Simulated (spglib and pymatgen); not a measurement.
Simulated powder pattern, Co Kα, λ = 1.79026 Å (kinematic, ideal powder, no thermal factors, no anomalous dispersion; the 14 strongest lines at most, above 1 %, up to 2θ = 90°):

| 2θ (°) | I/Imax (%) |
|---|---|
| 8.11 | 28 |
| 24.48 | 64 |
| 31.66 | 100 |
| 34.79 | 58 |
| 45.46 | 54 |
| 52.31 | 28 |
| 54.29 | 46 |
| 59.90 | 17 |
| 60.41 | 32 |
| 64.22 | 13 |
| 66.12 | 9.2 |
| 73.44 | 13 |
| 77.06 | 9.3 |
| 88.94 | 11 |

Task: Pick the candidate that matches the pattern.
(A) Zn(InS2)2, P-3m1 (No. 164), a = b = 3.9291 Å, c = 28.2069 Å, α = β = 90.00°, γ = 120.00°
(B) Zn(InS2)2, R3m, hexagonal axes (No. 160), a = b = 3.9261 Å, c = 37.8890 Å, α = β = 90.00°, γ = 120.00°
(C) Zn(InS2)2, P3m1 (No. 156), a = b = 3.9237 Å, c = 12.6645 Å, α = β = 90.00°, γ = 120.00°
(D) Zn(InS2)2, P-3m1 (No. 164), a = b = 3.9236 Å, c = 26.6088 Å, α = β = 90.00°, γ = 120.00°

Result: C, Zn(InS2)2, P3m1 (No. 156), a = b = 3.9237 Å, c = 12.6645 Å, α = β = 90.00°, γ = 120.00°

Other candidates: Zn(InS2)2, DFT-relaxed, Materials Project mp-541937; Zn(InS2)2, DFT-relaxed, Materials Project mp-21409; Zn(InS2)2, DFT-relaxed, Materials Project mp-2352785.

Coordinates from mp-22253 of the Materials Project (computed, not measured). (spglib and pymatgen; tolerance 0.01 Å.)
